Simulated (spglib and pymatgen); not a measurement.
The cell below is in an arbitrary setting: basis, origin, orientation and order of atoms are not standard.

```
RbZrMnF7
1.0
    0.00000     0.00000    -8.42406
    3.38684     5.59912     0.00000
    3.38684    -5.59912     8.42406
F Mn Rb Zr
14 2 2 2
Cartesian
  3.82496   2.83730   1.74538
  3.73846   2.74906  -2.46665
  4.62175  -2.85006   5.95741
  2.48669  -3.39609  -0.31245
  4.62175   0.54211   1.74538
  0.43812   0.45386  -2.46665
  2.48669  -1.23449   1.74538
  4.53525   0.45386  -2.46665
  0.35162   0.54211  -6.67868
  4.53525  -2.76182   1.74538
  2.48669  -1.07346  -2.46665
  2.48669   1.08813  -0.40882
  2.48669  -3.39609   3.80321
  2.48669   1.08813  -4.52448
  2.48669   0.96003   1.74538
  2.48669  -3.26798  -2.46665
  5.87353  -1.15398   3.85140
  5.87353  -1.15398   8.06343
  2.48669   1.00459  -2.46665
  2.48669  -3.31255   1.74538
```

Q: Determine the space group and list the independent atoms.

A: Orthorhombic, point group mmm, Pearson symbol oS40; the primitive cell holds 20 atoms. Sites, in one of the equivalent choices of origin:

Space group Cmcm (No. 63); a = 6.7737 Å, b = 11.1982 Å, c = 8.4241 Å, α = β = γ = 90.00°

| atom | site | symmetry | x | y | z |
|---|---|---|---|---|---|
| Rb | 4b | 2/m.. | 0.0000 | 0.5000 | 0.0000 |
| Zr | 4c | m2m | 0.0000 | 0.1928 | 0.2500 |
| Mn | 4c | m2m | 0.0000 | 0.1888 | 0.7500 |
| F | 8g | ..m | 0.3024 | 0.1436 | 0.2500 |
| F | 8g | ..m | 0.1848 | 0.3485 | 0.2500 |
| F | 8f | m.. | 0.0000 | 0.2002 | 0.0057 |
| F | 4c | m2m | 0.0000 | 0.0072 | 0.2500 |

The structure is the DFT-relaxed one (GGA, GGA+U or r2SCAN) of Materials Project entry mp-555669. By spglib and pymatgen, symprec 0.01 Å.
